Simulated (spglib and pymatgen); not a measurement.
## Tb₃FeB₇ in Cmcm

Space group Cmcm (No. 63); a = 3.422 Å, b = 15.777 Å, c = 9.337 Å, α = 90.00°, β = 90.00°, γ = 90.00°

```
atom  site  symmetry       x       y       z
----  ----  --------  ------  ------  ------
Tb      8f       m..  0.0000  0.1045  0.5605
Tb      4c       m2m  0.0000  0.2429  0.2500
Fe      4c       m2m  0.0000  0.0549  0.2500
B       4c       m2m  0.0000  0.4613  0.2500
B       8f       m..  0.0000  0.7272  0.0323
B       8f       m..  0.0000  0.6299  0.1537
B       8f       m..  0.0000  0.5225  0.1003
```

Task: Do the factor-group analysis of the Γ-point phonons.

Result: Point group mmm, 22 atoms in the primitive cell, 66 modes. Γ = 11Ag + 7B1g + 4B2g + 11B3g + 4Au + 11B1u + 11B2u + 7B3u. Acoustic: B1u + B2u + B3u. IR active: 10B1u + 10B2u + 6B3u. Raman active: 11Ag + 7B1g + 4B2g + 11B3g. Silent: 4Au. (Labels as in phonopy's character tables, standard setting.)

The structure is the DFT-relaxed one (GGA, GGA+U or r2SCAN) of Materials Project entry mp-972235. Analysis: spglib and pymatgen, 0.01 Å.
